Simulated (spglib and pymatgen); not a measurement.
## In$_{2}$Bi in P6₃/mmc

Space group P6₃/mmc (No. 194); a = 5.559 Å, b = 5.559 Å, c = 6.508 Å, α = 90.00°, β = 90.00°, γ = 120.00°

```tsv
atom	site	symmetry	x	y	z
In	2a	-3m.	0.0000	0.0000	0.0000
In	2d	-6m2	0.6667	0.3333	0.2500
Bi	2c	-6m2	0.3333	0.6667	0.2500
```

**Question.** Do the factor-group analysis of the Γ-point phonons.

**Answer.** Point group 6/mmm, 6 atoms in the primitive cell, 18 modes. Γ = 2B1g + 2E2g + 3A2u + B2u + 3E1u + E2u. Acoustic: A2u + E1u. IR active: 2A2u + 2E1u. Raman active: 2E2g. Silent: 2B1g + B2u + E2u. (Labels as in phonopy's character tables, standard setting.)

Structure: Materials Project mp-23188, relaxed with DFT. (spglib and pymatgen; tolerance 0.01 Å.)
